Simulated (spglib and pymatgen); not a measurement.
Simulated powder pattern, Fe Kα, λ = 1.93735 Å (kinematic, ideal powder, no thermal factors, no anomalous dispersion; the 14 strongest lines at most, above 1 %, up to 2θ = 90°):

| 2θ (°) | I/Imax (%) |
|---|---|
| 18.34 | 1.1 |
| 37.16 | 100 |
| 43.18 | 33 |
| 47.28 | 2.7 |
| 62.71 | 45 |
| 75.20 | 42 |
| 79.18 | 9.9 |

### Question
Which structure gives this pattern?
A. ZnSnO3, R-3, hexagonal axes (No. 148), a = b = 5.3790 Å, c = 14.2947 Å, α = β = 90.00°, γ = 120.00°
B. Nd2Sn2O7, Fd-3m, origin choice 1 (No. 227), a = b = c = 10.6187 Å, α = β = γ = 90.00°
C. Eu2Sn2O7, Fd-3m, origin choice 1 (No. 227), a = b = c = 10.5308 Å, α = β = γ = 90.00°
D. Sn(SeO3)2, P2₁/c (No. 14), a = 4.7977 Å, b = 8.5889 Å, c = 6.9877 Å, α = γ = 90.00°, β = 110.78°

### Answer
C, Eu2Sn2O7, Fd-3m, origin choice 1 (No. 227), a = b = c = 10.5308 Å, α = β = γ = 90.00°

Other candidates: Nd2Sn2O7, DFT-relaxed, Materials Project mp-17114; Sn(SeO3)2, DFT-relaxed, Materials Project mp-555682; ZnSnO3, DFT-relaxed, Materials Project mp-14628.

The structure is the DFT-relaxed one (GGA, GGA+U or r2SCAN) of Materials Project entry mp-505306. By spglib and pymatgen, symprec 0.01 Å.
